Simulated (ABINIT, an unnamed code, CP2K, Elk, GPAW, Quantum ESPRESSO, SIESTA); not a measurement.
# One structure in several programs: Hg (P1, 3 atoms in the cell)

Self-consistent single point, at a second geometry (lattice scaled by 0.98). First geometry:

```xyz
3
Lattice="5.4667 0.0000 0.0000 -2.7334 4.7343 0.0000 0.0000 0.0000 3.1852" Properties=species:S:1:pos:R:3 pbc="T T T"
Hg    -0.1446     3.1197     1.5381
Hg     2.7757     1.6128     1.5845
Hg     0.1022     0.0018     0.0626
```

Shared settings, as the unnamed code writes them: kpoints.mp_grid.grid = 5 5 7; scf.occupations.method = fermi_dirac; scf.occupations.width = 0.0073 Ry. Potentials and cutoffs stand in the table.

| code | model | ΔF from the first geometry (meV/atom) | pressure (GPa) | largest force (eV/Å) | cutoff |
|---|---|---|---|---|---|
| GPAW | LDA (Perdew-Wang 92), GPAW PAW datasets LDA (gpaw-data 1.0.1) | -38.1 | -3.27 | 0.381 | 550 eV |
| Quantum ESPRESSO | LDA (PZ), GBRV 1.5 ultrasoft (LDA) pseudopotentials | -38.9 | -3.35 | 0.361 | 40 Ry |
| CP2K | LDA (Pade form), GPW, DZVP-MOLOPT-SR-GTH basis, GTH-PADE potentials (GTH_POTENTIALS) | -36.5 | -3.03 | 0.386 | grid 500 Ry |
| ABINIT | LDA (PW92), norm-conserving pseudopotentials (PseudoDojo nc-sr-04 LDA standard) | -40.1 | -3.74 | 0.347 | 30 Ha |
| unnamed code | LDA (PW92), PAW files made with PBE | -39.2 | -3.41 | 0.351 | default |
| Elk | LDA (PW92), all-electron FP-LAPW, Elk's shipped species files, default APW+lo basis | -54.5 | – | – | default |
| SIESTA | LDA PW92, numerical atomic orbitals TZP, PseudoDojo LDA standard norm-conserving potentials (rewritten from UPF to PSML) | -171.7 | -16.30 | 0.660 | grid 350 Ry |

Size of the force on each atom (eV/Å): Sizes of forces hide their directions.

```tsv
code	Hg1	Hg2	Hg3
GPAW	0.381	0.316	0.107
Quantum ESPRESSO	0.361	0.304	0.091
CP2K	0.386	0.327	0.094
ABINIT	0.347	0.295	0.085
unnamed code	0.351	0.298	0.087
SIESTA	0.660	0.355	0.344
```

A dash marks a value that a program does not give, or that is left out as unsure.

On the unnamed code's run: spin-orbit coupling is off.

The spread over the programs that give each value: ΔF from the first geometry within 135.2 meV/atom; pressure within 13.27 GPa; largest force within 0.313 eV/Å.

CP2K and SIESTA use small atom-centred bases, whose incompleteness enters pressures, forces and empty levels differently from a plane-wave cutoff. Elk treats all electrons, but the usual bases taken here (sphere radii, linearisation, local orbitals, empty states) were not tested for convergence, so the values are no reference for the others. The unnamed code's pressure is given at a fixed set of plane waves, as the other plane-wave codes print theirs; with its correction for the finite basis it is -3.37 GPa. The same LDA comes in different parametrisations, which differ slightly. In the pressure, SIESTA (by 12.92) lies more than 1 GPa from the median of the plane-wave programs. In the force vectors, SIESTA (by 0.305) lies more than 0.08 eV/Å from the median of the plane-wave programs.

The starting cell comes from a database of computed structures (which also holds hypothetical and non-ambient phases and stackings), without a prior relaxation at this level. Its atoms were displaced at random from the sites of space group no. 191. For this run, on top of that: lattice scaled by 0.98.

Keys are those of the unnamed code.
